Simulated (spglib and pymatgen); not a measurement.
Ba4Nb2WO12: a form to analyse

```xyz
19
Lattice="2.9362 1.6952 9.5382 -2.9362 1.6952 9.5382 0.0000 -3.3904 9.5382" Properties=species:S:1:pos:R:3 pbc="T T T"
Ba     0.0000     0.0000    20.3431
Ba     0.0000     0.0000     8.2458
Ba     0.0000     0.0000    24.7440
Ba     0.0000     0.0000     3.8534
Nb     0.0000     0.0000    28.5726
Nb     0.0000     0.0000    16.4906
W      0.0000     0.0000    12.0181
O      0.0000    -1.6686    10.7362
O     -1.4450     0.8343    10.7362
O      1.4450     0.8343    10.7362
O      0.0000     1.7327    17.9757
O      1.5005    -0.8663    17.9757
O     -1.5005    -0.8663    17.9757
O      0.0000    -1.6671    15.6350
O     -1.4437     0.8335    15.6350
O      1.4437     0.8335    15.6350
O      0.0000     1.6147    12.9538
O      1.3983    -0.8073    12.9538
O     -1.3983    -0.8073    12.9538
```

Determine the space group and list the independent atoms.

Trigonal, point group 3m, Pearson symbol hR19; the primitive cell holds 19 atoms. Sites, in one of the equivalent choices of origin:

Space group R3m, hexagonal axes (No. 160); a = 5.872 Å, b = 5.872 Å, c = 28.615 Å, α = 90.00°, β = 90.00°, γ = 120.00°

| atom | site | symmetry | x | y | z |
|---|---|---|---|---|---|
| Ba | 3a | 3m | 0.0000 | 0.0000 | 0.2891 |
| Ba | 3a | 3m | 0.0000 | 0.0000 | 0.7118 |
| Ba | 3a | 3m | 0.0000 | 0.0000 | 0.1353 |
| Ba | 3a | 3m | 0.0000 | 0.0000 | 0.8653 |
| Nb | 3a | 3m | 0.0000 | 0.0000 | 0.0015 |
| Nb | 3a | 3m | 0.0000 | 0.0000 | 0.4237 |
| W | 3a | 3m | 0.0000 | 0.0000 | 0.5800 |
| O | 9b | .m | 0.0052 | 0.5026 | 0.2915 |
| O | 9b | .m | 0.1630 | 0.3260 | 0.0385 |
| O | 9b | .m | 0.0055 | 0.5028 | 0.1203 |
| O | 9b | .m | 0.1746 | 0.3492 | 0.2140 |

Structure: Materials Project mp-1228131, relaxed with DFT. Worked out with spglib and pymatgen to 0.01 Å.
